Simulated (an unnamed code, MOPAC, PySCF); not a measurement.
Two rigid molecules brought together: F2 ··· Br- (SMILES FF and [Br-]) (charge -1). Monomers: optimised at B3LYP-D3(BJ) (def2-TZVP), held rigid. Orientation: lowest of the rigid-body minima from ten starts at GFN2-xTB. R is the distance of the centres of mass, along which the second monomer moves.

Computed with: RHF/STO-3G = PySCF with restricted Hartree-Fock/STO-3G, no counterpoise correction; RKS-B3LYP/6-31G* = restricted B3LYP/6-31G*, spherical d, no counterpoise correction in PySCF 2.14.0; AM1, restricted, heats of formation (MOPAC); CCSD(T)/aug-cc-pVTZ = unnamed code with CCSD(T) on RHF/aug-cc-pVTZ, cores with 3d frozen, counterpoise-corrected.

Interaction energies in kJ/mol; the last columns give the difference from CCSD(T):

```tsv
R / Å	RHF/STO-3G	RKS-B3LYP/6-31G*	AM1	CCSD(T)/aug-cc-pVTZ	RHF/STO-3G − CCSD(T)/aug-cc-pVTZ	RKS-B3LYP/6-31G* − CCSD(T)/aug-cc-pVTZ	AM1 − CCSD(T)/aug-cc-pVTZ
5.02	-0.24	-5.13	-0.44	-1.63	1.39	-3.51	1.19
5.14	-0.22	-5.13	-0.41	-1.48	1.26	-3.65	1.06
5.30	-0.20	-5.20	-0.38	-1.30	1.11	-3.90	0.92
5.55	-0.17	-5.46	-0.32	-1.07	0.90	-4.39	0.75
5.67	-0.15	-5.62	-0.30	-0.97	0.82	-4.65	0.67
6.01	-0.12	-6.18	-0.24	-0.75	0.63	-5.43	0.51
6.27	-0.11	-6.65	-0.20	-0.62	0.51	-6.03	0.42
6.51	-0.09	-0.23	-0.17	-0.52	0.43	0.29	0.35
6.98	-0.07	-0.17	-0.13	-0.38	0.31	0.21	0.25
7.67	-0.05	-0.12	-0.09	-0.25	0.20	0.13	0.16
8.67	-0.03	-0.08	-0.05	-0.15	0.12	0.07	0.09
10.09	-0.02	3117.25	-0.03	-0.08	0.06	3117.33	0.05
```

RHF/STO-3G is furthest from CCSD(T)/aug-cc-pVTZ at 5.02 (1.39 kJ/mol, above); its mean absolute difference over the points is 0.65 kJ/mol.

RKS-B3LYP/6-31G* is furthest from CCSD(T)/aug-cc-pVTZ at 10.09 (3117.33 kJ/mol, above); its mean absolute difference over the points is 262.47 kJ/mol.

AM1 is furthest from CCSD(T)/aug-cc-pVTZ at 5.02 (1.19 kJ/mol, above); its mean absolute difference over the points is 0.54 kJ/mol.
